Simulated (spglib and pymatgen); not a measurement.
CoS₂ in Pbca

Space group Pbca (No. 61); a = 5.444 Å, b = 5.568 Å, c = 5.539 Å, α = β = γ = 90.00°

| atom | site | symmetry | x | y | z |
|---|---|---|---|---|---|
| Co | 4a | -1 | 0.0000 | 0.0000 | 0.0000 |
| S | 8c | 1 | 0.3869 | 0.3880 | 0.3887 |

In the conventional cell, repeated periodically, the S atom at (0.3869, 0.3880, 0.3887) of the first cell is replaced by Sc; no atom relaxes.

Which space group has the crystal after this change?

Triclinic, point group 1 (order 1, from 8), Pearson symbol aP12. Sites in one of the equivalent settings:

Space group P1 (No. 1); a = 5.4444 Å, b = 5.5395 Å, c = 5.5685 Å, α = β = γ = 90.00°

| atom | site | symmetry | x | y | z |
|---|---|---|---|---|---|
| Co | 1a | 1 | 0.0000 | 0.5000 | 0.5000 |
| Co | 1a | 1 | 0.5000 | 0.0000 | 0.5000 |
| Co | 1a | 1 | 0.5000 | 0.5000 | 0.0000 |
| Co | 1a | 1 | 0.0000 | 0.0000 | 0.0000 |
| Sc | 1a | 1 | 0.6131 | 0.6113 | 0.6120 |
| S | 1a | 1 | 0.3869 | 0.3887 | 0.3880 |
| S | 1a | 1 | 0.8869 | 0.1113 | 0.3880 |
| S | 1a | 1 | 0.1132 | 0.8887 | 0.6120 |
| S | 1a | 1 | 0.1132 | 0.3887 | 0.8880 |
| S | 1a | 1 | 0.8869 | 0.6113 | 0.1120 |
| S | 1a | 1 | 0.3869 | 0.8887 | 0.1120 |
| S | 1a | 1 | 0.6131 | 0.1113 | 0.8880 |

Structure: Materials Project mp-850049, relaxed with DFT. (spglib and pymatgen; tolerance 0.01 Å.)
